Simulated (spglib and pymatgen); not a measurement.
## HoZn$_{2}$ in Imma

Space group Imma (No. 74); a = 4.4307 Å, b = 6.9852 Å, c = 7.4895 Å, α = β = γ = 90.00°

```csv
atom,site,symmetry,x,y,z
Ho,4e,mm2,0.0000,0.2500,0.4714
Zn,8h,m..,0.0000,0.5432,0.1661
```

Q: Generate every atomic position in the conventional cell.

A: 12 atoms, in fractional coordinates:

```csv
atom,x,y,z
Ho,0.0000,0.2500,0.4714
Ho,0.0000,0.7500,0.5286
Ho,0.5000,0.2500,0.0286
Ho,0.5000,0.7500,0.9714
Zn,0.0000,0.0432,0.8339
Zn,0.0000,0.4568,0.8339
Zn,0.0000,0.5432,0.1661
Zn,0.0000,0.9568,0.1661
Zn,0.5000,0.0432,0.6661
Zn,0.5000,0.4568,0.6661
Zn,0.5000,0.5432,0.3339
Zn,0.5000,0.9568,0.3339
```

Structure: Materials Project mp-2041, relaxed with DFT. (spglib and pymatgen; tolerance 0.01 Å.)
